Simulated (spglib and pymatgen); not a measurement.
Rb2NaMnO4 in P2₁/m

Space group P2₁/m (No. 11); a = 5.8992 Å, b = 5.9566 Å, c = 7.8551 Å, α = 90.00°, β = 92.69°, γ = 90.00°

| atom | site | symmetry | x | y | z |
|---|---|---|---|---|---|
| Rb | 2e | m | 0.1282 | 0.2500 | 0.1735 |
| Rb | 2e | m | 0.6938 | 0.2500 | 0.4859 |
| Na | 2e | m | 0.3826 | 0.7500 | 0.0315 |
| Mn | 2e | m | 0.1970 | 0.2500 | 0.7446 |
| O | 4f | 1 | 0.3370 | 0.0213 | 0.8265 |
| O | 2e | m | 0.1992 | 0.2500 | 0.5299 |
| O | 2e | m | 0.0724 | 0.7500 | 0.1882 |

**Question.** Decompose the zone-centre vibrations into irreducible representations and say which are IR or Raman active.

**Answer.** Point group 2/m, 16 atoms in the primitive cell, 48 modes. Γ = 15Ag + 9Bg + 9Au + 15Bu. Acoustic: Au + 2Bu. IR active: 8Au + 13Bu. Raman active: 15Ag + 9Bg. Silent: none. (Labels as in phonopy's character tables, standard setting.)

Coordinates from mp-18873 of the Materials Project (computed, not measured). Analysis: spglib and pymatgen, 0.01 Å.
